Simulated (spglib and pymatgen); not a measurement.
**YbOs2 in P6₃/mmc**

Space group P6₃/mmc (No. 194); a = b = 5.2903 Å, c = 8.7386 Å, α = β = 90.00°, γ = 120.00°

```tsv
atom	site	symmetry	x	y	z
Yb	4f	3m.	0.6667	0.3333	0.0643
Os	2a	-3m.	0.0000	0.0000	0.0000
Os	6h	mm2	0.1730	0.3460	0.2500
```

The cell is strained by -2 % along [010]; perpendicular directions and fractional coordinates are kept.

Task: Give the symmetry of the changed crystal and its independent sites.

Result: Orthorhombic, point group mmm (order 8, from 24), Pearson symbol oS24. Sites in one of the equivalent settings:

Space group Cmcm (No. 63); a = 5.184 Å, b = 9.163 Å, c = 8.739 Å, α = β = γ = 90.00°

```tsv
atom	site	symmetry	x	y	z
Yb	8f	m..	0.0000	0.3333	0.0643
Os	4a	2/m..	0.0000	0.0000	0.0000
Os	8g	..m	0.2595	0.0865	0.2500
Os	4c	m2m	0.0000	0.1730	0.7500
```

Structure: Materials Project mp-1095482, relaxed with DFT. Analysis: spglib and pymatgen, 0.01 Å.
